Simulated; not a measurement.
Molecule: SiBr3 (charge 0, doublet). It need not be the lowest isomer of its formula. 
Geometry from a B3LYP-D3(BJ)/def2-TZVP optimisation:
```
Si
Br 1 2.2351
Br 1 2.2351 2 109.89
Br 1 2.2351 2 109.89 3 121.04
```
Charge 0, spin multiplicity 2.

Dipole moments at this geometry, in debye (magnitudes).

| level | program | dipole (D) |
|---|---|---|
| PBE/def2-TZVPD | unnamed code | 0.36 |
| BLYP/def2-TZVPD | unnamed code | 0.42 |
| revPBE/def2-TZVPD | unnamed code | 0.36 |
| B3LYP/def2-TZVPD | unnamed code | 0.50 |
| BHLYP/def2-TZVPD | unnamed code | 0.60 |
| r2SCANh/def2-TZVPD | unnamed code | 0.47 |
| r2SCAN0/def2-TZVPD | unnamed code | 0.52 |
| wB97M-V/def2-TZVPD | unnamed code | (withheld) |
| CCSD(T)/def2-SVPD | unnamed code | (withheld) |

Problem. What belongs in the gaps?

Solution. 
- wB97M-V/def2-TZVPD, dipole (D): 0.57
- CCSD(T)/def2-SVPD, dipole (D): 0.46
